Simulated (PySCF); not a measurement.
Gas-phase reaction: 2 WO₃ + 2 F₂ ⇌ 2 WO₂F₂ + O₂

Computed with PySCF and rigid-rotor harmonic-oscillator thermochemistry at 1 bar. † marks an energy on the PBE0/def2-TZVP geometry and frequencies. MP2 freezes the core. Open shells (unrestricted): O₂ (multiplicity 3); the rest are closed-shell singlets. B3LYP is the form with VWN-RPA correlation. W: scalar-relativistic def2 core potential, no spin-orbit coupling. WO₂F₂: computed as isolated molecules; such fragments, hydroxides, amides, oligomers or adducts are transient or little studied in the gas. MP2 isn't extrapolated to the basis-set limit.

MP2/def2-SVP† gives ΔH°(298 K) = -1348 kJ.

What do HF/def2-TZVP†, B3LYP/def2-TZVP†, BLYP/def2-TZVP† give?

HF/def2-TZVP†: -1622 kJ; B3LYP/def2-TZVP†: -1371 kJ; BLYP/def2-TZVP†: -1300 kJ. For scale, ΔH°(298 K) is -1348 kJ at this level, -1406 kJ at ωB97M-V/def2-TZVP†, and runs from -1622 to -1179 kJ over the 18 levels computed.
